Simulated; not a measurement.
Input for the program: R-wB97M-V/def2-TZVPPD on CH3F (SMILES CF) with ghost functions, monomers drawn apart or pushed together. Files ending in .json are basis or fitting sets from the Basis Set Exchange.

Input for the program:
```yaml
crystal:
  periodic: [false, false, false]
  atoms:
    - {symbol: C, position_ang: [-0.24474923, -0.28545308, -0.35939067]}
    - {symbol: F, position_ang: [-0.11525973, 0.89326027, 0.37138403]}
    - {symbol: H, position_ang: [-0.22007768, -1.12655373, 0.33352927]}
    - {symbol: H, position_ang: [-1.19494692, -0.26108598, -0.89349349]}
    - {symbol: H, position_ang: [0.58392155, -0.35037257, -1.06503115]}
basis:
  gaussian:
    orbitals: def2-TZVPPD.json
    ghost_atoms:
      - {symbol: As, position_ang: [0.21272193, -0.17223477, 3.90765668]}
      - {symbol: H, position_ang: [0.38575584, -0.17994533, 5.42465084]}
      - {symbol: H, position_ang: [-0.81858255, 0.94593178, 3.96584329]}
      - {symbol: H, position_ang: [1.36235248, 0.80720097, 3.71678011]}
hamiltonian:
  xc: {name: wB97M-V}
scf: {lower_state_search: off}
```

Output:

```
Functional definition: wB97M-V
[...]
these checks for a lower state are left out or cut short: stability, starts, cluster_reference, orbital_swaps, neighbouring_geometries, increment
integrals: 0.18 GiB planned
1103 factors; their error is unknown
integrals: 0.21 GiB planned
315 factors; integrals over basis functions are off by at most 3.9e-5 eV
mean field: 1.32 GiB planned
mean field evaluation 1: about -3801.6800 eV, gradient 2.5e1 eV
mean field evaluation 2: about -3802.1684 eV, gradient 2.1e1 eV
mean field evaluation 4: about -3802.7765 eV, gradient 1.0e0 eV
mean field evaluation 8: about -3802.7738 eV, gradient 4.5e-1 eV
mean field evaluation 16: about -3802.7740 eV, gradient 2.6e-6 eV
mean field -3802.77401990 eV, -139.7493676185 hartree, gradient 2.6e-6 eV, S^2 0.000000; 0 other end points of the search recorded, 0 dependent functions left out
reference -3802.77406557 eV, -139.7493692969 hartree; 9, 9 occupied and 224, 224 virtual orbitals, 1103 factors
Total energy: -3802.77406557 eV, -139.7493692969 hartree
Checks for a lower state left out: stability, starts, cluster_reference, orbital_swaps, neighbouring_geometries, increment
```

The run converged.

Cost: very roughly 5 core-seconds.
